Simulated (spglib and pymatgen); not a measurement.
```cif
data_EuZn5
_chemical_formula_sum 'Eu1 Zn5'
_space_group_name_H-M_alt 'P6/mmm'
_space_group_IT_number 191
_space_group_name_Hall '-P 6 2'
_cell_length_a 5.37666
_cell_length_b 5.37666
_cell_length_c 4.22036
_cell_angle_alpha 90.000
_cell_angle_beta 90.000
_cell_angle_gamma 120.000
loop_
_atom_site_label
_atom_site_type_symbol
_atom_site_symmetry_multiplicity
_atom_site_Wyckoff_symbol
_atom_site_fract_x
_atom_site_fract_y
_atom_site_fract_z
_atom_site_occupancy
Eu1 Eu 1 a 0.00000 0.00000 0.00000 1
Zn1 Zn 3 g 0.50000 0.50000 0.50000 1
Zn2 Zn 2 c 0.33333 0.66667 0.00000 1
```

Q: List the strongest reflections for Cu Kα radiation (λ = 1.54184 Å).

A: Simulated powder pattern, Cu Kα, λ = 1.54184 Å (kinematic, ideal powder, no thermal factors, no anomalous dispersion; the 30 strongest lines at most, above 1 %, up to 2θ = 90°):

```csv
2θ (°),I/Imax (%),hkl
21.05,4.0,(0001)
28.54,42,(1 0 -1 1)
33.33,30,(1 1 -2 0)
38.67,35,(2 0 -2 0)
39.75,100,(1 1 -2 1)
42.86,26,(0002)
44.44,9.3,(2 0 -2 1)
55.35,14,(1 1 -2 2)
56.67,12,(2 1 -3 1)
59.08,20,(2 0 -2 2)
59.56,5.6,(3 0 -3 0)
63.91,24,(3 0 -3 1)
69.84,3.3,(1 0 -1 3)
69.99,17,(2 2 -4 0)
76.13,5.3,(3 0 -3 2)
76.41,14,(1 1 -2 3)
77.26,4.9,(3 1 -4 1)
79.62,1.3,(2 0 -2 3)
82.94,3.6,(4 0 -4 0)
85.69,19,(2 2 -4 2)
89.10,3.6,(2 1 -3 3)
```

Structure: Materials Project mp-2436, relaxed with DFT. (spglib and pymatgen; tolerance 0.01 Å.)
